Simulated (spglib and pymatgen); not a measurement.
Yb$_{3}$(Ga$_{2}$Ge$_{3}$)$_{2}$ structure problem

```cif
data_Ga16Ge24Yb12
_chemical_formula_sum 'Yb12 Ga16 Ge24'
_space_group_name_H-M_alt 'C2/m'
_space_group_IT_number 12
_space_group_name_Hall '-C 2y'
_cell_length_a 23.91556
_cell_length_b 4.26972
_cell_length_c 10.85304
_cell_angle_alpha 90.000
_cell_angle_beta 91.153
_cell_angle_gamma 90.000
loop_
_atom_site_label
_atom_site_type_symbol
_atom_site_symmetry_multiplicity
_atom_site_Wyckoff_symbol
_atom_site_fract_x
_atom_site_fract_y
_atom_site_fract_z
_atom_site_occupancy
Yb1 Yb 4 i 0.14440 0.50000 0.10640 1
Yb2 Yb 4 i 0.17620 0.00000 0.54680 1
Yb3 Yb 4 i 0.47650 0.00000 0.16620 1
Ga1 Ga 4 i 0.42160 0.00000 0.41220 1
Ga2 Ga 4 i 0.24060 0.00000 0.25810 1
Ga3 Ga 4 i 0.06530 0.00000 0.26890 1
Ga4 Ga 4 i 0.36390 0.50000 0.11650 1
Ge1 Ge 4 i 0.29090 0.00000 0.64010 1
Ge2 Ge 4 i 0.02370 0.00000 0.60510 1
Ge3 Ge 4 i 0.34780 0.00000 0.23700 1
Ge4 Ge 4 i 0.22520 0.00000 0.02720 1
Ge5 Ge 4 i 0.05190 0.00000 0.03500 1
Ge6 Ge 4 i 0.10470 0.50000 0.36510 1
```

**Question.** List the strongest reflections for Fe Kα radiation (λ = 1.93735 Å).

**Answer.** Simulated powder pattern, Fe Kα, λ = 1.93735 Å (kinematic, ideal powder, no thermal factors, no anomalous dispersion; the 30 strongest lines at most, above 1 %, up to 2θ = 90°):

```json
[
 {"2θ (°)": "22.79", "I/Imax (%)": "16", "hkl": "(202)"},
 {"2θ (°)": "33.84", "I/Imax (%)": "19", "hkl": "(-1 1 2)"},
 {"2θ (°)": "37.10", "I/Imax (%)": "100", "hkl": "(511)"},
 {"2θ (°)": "39.50", "I/Imax (%)": "47", "hkl": "(801)"},
 {"2θ (°)": "41.05", "I/Imax (%)": "75", "hkl": "(-5 1 2)"},
 {"2θ (°)": "41.31", "I/Imax (%)": "12", "hkl": "(-1 1 3)"},
 {"2θ (°)": "41.46", "I/Imax (%)": "87", "hkl": "(113)"},
 {"2θ (°)": "41.96", "I/Imax (%)": "41", "hkl": "(-6 0 3)"},
 {"2θ (°)": "42.59", "I/Imax (%)": "15", "hkl": "(710)"},
 {"2θ (°)": "43.15", "I/Imax (%)": "37", "hkl": "(204)"},
 {"2θ (°)": "43.39", "I/Imax (%)": "14", "hkl": "(-3 1 3)"},
 {"2θ (°)": "43.75", "I/Imax (%)": "20", "hkl": "(-7 1 1)"},
 {"2θ (°)": "43.82", "I/Imax (%)": "37", "hkl": "(313)+(802)"},
 {"2θ (°)": "44.09", "I/Imax (%)": "39", "hkl": "(711)"},
 {"2θ (°)": "47.43", "I/Imax (%)": "23", "hkl": "(-7 1 2)"},
 {"2θ (°)": "47.47", "I/Imax (%)": "27", "hkl": "(-5 1 3)"},
 {"2θ (°)": "50.21", "I/Imax (%)": "16", "hkl": "(-1 1 4)"},
 {"2θ (°)": "51.70", "I/Imax (%)": "13", "hkl": "(604)"},
 {"2θ (°)": "51.84", "I/Imax (%)": "12", "hkl": "(-9 1 1)"},
 {"2θ (°)": "53.97", "I/Imax (%)": "84", "hkl": "(020)"},
 {"2θ (°)": "56.30", "I/Imax (%)": "23", "hkl": "(-4 0 5)"},
 {"2θ (°)": "59.01", "I/Imax (%)": "13", "hkl": "(-12 0 1)"},
 {"2θ (°)": "63.73", "I/Imax (%)": "15", "hkl": "(-11 1 2)"},
 {"2θ (°)": "68.91", "I/Imax (%)": "20", "hkl": "(821)"},
 {"2θ (°)": "70.62", "I/Imax (%)": "19", "hkl": "(-6 2 3)"},
 {"2θ (°)": "70.88", "I/Imax (%)": "12", "hkl": "(715)"},
 {"2θ (°)": "71.47", "I/Imax (%)": "18", "hkl": "(224)"},
 {"2θ (°)": "74.28", "I/Imax (%)": "14", "hkl": "(13 1 2)"},
 {"2θ (°)": "75.53", "I/Imax (%)": "13", "hkl": "(-5 1 6)"},
 {"2θ (°)": "81.77", "I/Imax (%)": "17", "hkl": "(-4 2 5)"}
]
```

Coordinates from mp-568634 of the Materials Project (computed, not measured). (spglib and pymatgen; tolerance 0.01 Å.)
